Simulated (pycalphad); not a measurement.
**Phase fractions of Al-1.43Zn-2.04Sn (at.%)**

Computed with pycalphad from the COST 507 light-alloy database (1999), at 1 atm. These are 1990s assessments: newer ones move some temperatures and phases. Amounts are mole fractions of atoms.

```json
[
 {"T (K)": "925", "LIQUID": "1.000", "FCC_A1": "-", "BCT_A5": "-", "HCP_ZN": "-"},
 {"T (K)": "875", "LIQUID": "(withheld)", "FCC_A1": "(withheld)", "BCT_A5": "-", "HCP_ZN": "-"},
 {"T (K)": "825", "LIQUID": "0.039", "FCC_A1": "0.961", "BCT_A5": "-", "HCP_ZN": "-"},
 {"T (K)": "775", "LIQUID": "0.029", "FCC_A1": "0.971", "BCT_A5": "-", "HCP_ZN": "-"},
 {"T (K)": "725", "LIQUID": "0.025", "FCC_A1": "0.975", "BCT_A5": "-", "HCP_ZN": "-"},
 {"T (K)": "675", "LIQUID": "(withheld)", "FCC_A1": "(withheld)", "BCT_A5": "-", "HCP_ZN": "-"},
 {"T (K)": "625", "LIQUID": "0.023", "FCC_A1": "0.977", "BCT_A5": "-", "HCP_ZN": "-"},
 {"T (K)": "575", "LIQUID": "0.022", "FCC_A1": "0.978", "BCT_A5": "-", "HCP_ZN": "-"},
 {"T (K)": "525", "LIQUID": "0.022", "FCC_A1": "0.978", "BCT_A5": "-", "HCP_ZN": "-"},
 {"T (K)": "475", "LIQUID": "-", "FCC_A1": "0.979", "BCT_A5": "0.021", "HCP_ZN": "-"},
 {"T (K)": "425", "LIQUID": "-", "FCC_A1": "0.979", "BCT_A5": "0.021", "HCP_ZN": "-"},
 {"T (K)": "375", "LIQUID": "-", "FCC_A1": "0.980", "BCT_A5": "0.020", "HCP_ZN": "-"}
]
```

Complete the blanks.


- 875, LIQUID: 0.170
- 875, FCC_A1: 0.830
- 675, LIQUID: 0.024
- 675, FCC_A1: 0.976

FCC_A1 is fcc; HCP_ZN is hcp (Zn); BCT_A5 is bct (Sn).
